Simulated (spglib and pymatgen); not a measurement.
La₂MgMoO₆: trigonal, a = 5.7481 Å, b = 5.7481 Å, c = 13.6741 Å, α = 90.00°, β = 90.00°, γ = 120.00°.

Compute d for (-2 2 3) and (-1 3 2) and their interplanar angle.

d(-2 2 3) = 2.185 Å, d(-1 3 2) = 1.814 Å, angle between normals 39.9°; both lie in the zone [-5 1 -4].

Give the spacings of the planes (203) and (112) and the angle between them.

d(203) = 2.185 Å, d(112) = 2.649 Å, angle between normals 27.6°; both lie in the zone [-3 -1 2].

Give the spacings of the planes (-1 3 3) and (001) and the angle between them.

d(-1 3 3) = 1.739 Å, d(001) = 13.674 Å, angle between normals 67.6°; both lie in the zone [310].

Structure: Materials Project mp-1233115, relaxed with DFT. By spglib and pymatgen, symprec 0.01 Å.
